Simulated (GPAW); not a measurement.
Troubleshooting GPAW: a failed run on a sheet of PtS2 (3 atoms in the cell). The aim is a self-consistent single point with DFT PBE, plane waves, GPAW PAW datasets PBE (gpaw-data 1.0.1).

The input file:

```python
from ase import Atoms
from ase.units import GPa
from gpaw import GPAW

atoms = Atoms(['Pt', 'S', 'S', 'Pt'],
              cell=[[3.449854, 0.000000, 0.000000],
                    [-1.724927, 2.987661, 0.000000],
                    [0.000000, 0.000000, 16.792624]],
              scaled_positions=[[0.000000, 0.000000, 0.500000],
                                [0.333333, 0.666667, 0.583150],
                                [0.666667, 0.333333, 0.416850],
                                [-0.154643, -0.046978, 0.490476]],
              pbc=True)

calc = GPAW(mode={'name': 'pw', 'ecut': 550},
            xc='PBE',
            kpts=(11, 11, 1),
            occupations={'name': 'methfessel-paxton', 'width': 0.05, 'order': 0},
            nbands=-6,
            convergence={'density': 1e-05, 'bands': -4},
            symmetry={'symmorphic': False, 'tolerance': 0.0005},
            maxiter=120)

atoms.calc = calc

energy = atoms.get_potential_energy()
print('Energy (eV):', round(energy, 6))
forces = atoms.get_forces()
print('Forces (eV/Ang):')
print(forces.round(5))
stress = atoms.get_stress()
print('Stress (GPa, Voigt):', (stress / GPa).round(4))
```

Output (repeated stretches shortened):

```
Input parameters:
  convergence: {bands: -4,
                density: 1e-05}
  kpts: [11 11  1]
  maxiter: 120
  mode: {ecut: 550,
         name: pw}
  nbands: -6
  occupations: {name: methfessel-paxton,
                order: 0,
                width: 0.05}
  symmetry: {symmorphic: False,
             tolerance: 0.0005}
  xc: PBE

species:
  Pt:
   [... lines left out ...]
  Pulay-stress correction: 0.000000 eV/Ang^3 (de/decut=0.000000)

Occupation numbers: Methfessel-Paxton:
  width: 0.0500  # eV
  order: 0

Eigensolver

Densities:
  Coarse grid: 20*20*96 grid
  Fine grid: 40*40*192 grid
  Total Charge: 0.000000

Density mixing:
  Method: separate
  Backend: pulay
  Linear mixing parameter: 0.05
  old densities: 5
  Damping of long wavelength oscillations: 50

Hamiltonian:
  XC and Coulomb potentials evaluated on a 40*40*192 grid
  External potential:
    NoExternalPotential

XC parameters: PBE with 2 nearest neighbor stencil

Number of atoms: 4
Number of atomic orbitals: 32
Number of bands in calculation: 28
Number of valence electrons: 44
Bands to converge: 24

Density initialized from atomic densities
  28 bands from LCAO basis set

Atomic positions and initial magnetic moments

Positions:
   0 Pt     0.000000    0.000000    8.396312    ( 0.0000,  0.0000,  0.0000)
   1 S     -0.000002    1.991775    9.792619    ( 0.0000,  0.0000,  0.0000)
   2 S      1.724929    0.995886    7.000005    ( 0.0000,  0.0000,  0.0000)
   3 Pt    -0.452462   -0.140354    8.236379    ( 0.0000,  0.0000,  0.0000)

Unit cell:
           periodic     x           y           z      points  spacing
  1. axis:    yes    3.449854    0.000000    0.000000    20     0.1494
  2. axis:    yes   -1.724927    2.987661    0.000000    20     0.1494
  3. axis:    yes    0.000000    0.000000   16.792624    96     0.1749

  Lengths:   3.449854   3.449854  16.792624
  Angles:   90.000000  90.000000 120.000002

Effective grid spacing dv^(1/3) = 0.1652

Traceback (most recent call last):
   [... frames left out ...]
numpy.linalg.LinAlgError: The leading minor of order 37 of B is not positive definite. The factorization of B could not be completed and no eigenvalues or eigenvectors were computed.

The above exception was the direct cause of the following exception:

Traceback (most recent call last):
   [... frames left out ...]
ValueError: Too few plane waves or grid points
```

Q: Read the log: what does the program object to, and what is the fix?

A: The fault is one atom entered twice; here the program stops on it instead of giving results. To fix it, remove the duplicate atom. The program stopped with an error.

An input that runs soundly differs in these lines (not the only fix; some lines may just follow from the change or write a value another way):
```diff
-atoms = Atoms(['Pt', 'S', 'S', 'Pt'],
+atoms = Atoms(['Pt', 'S', 'S'],
-                                [0.666667, 0.333333, 0.416850],
-                                [-0.154643, -0.046978, 0.490476]],
+                                [0.666667, 0.333333, 0.416850]],
-            nbands=-6,
-            convergence={'density': 1e-05, 'bands': -4},
+            nbands=-9,
+            convergence={'density': 1e-05},
```

With that input, the run converged in 25 iterations: free energy E − TS (from the program's reference atoms) -15.4916 eV; pressure averaged over the cell with its vacuum -0.73 GPa; largest force (vector length) 1.121 eV/Å (DFT PBE, plane waves, GPAW PAW datasets PBE (gpaw-data 1.0.1)).

On the sound input: the starting cell was generated: these elements placed on a structure prototype, without a prior relaxation; it need not be a known phase or ordering of this composition. Its lattice was rescaled in the plane by a random factor within 2.5 % of one. Spin-orbit coupling is off. Spin polarisation is off. Forces in this geometry exceed 1 eV/Å.
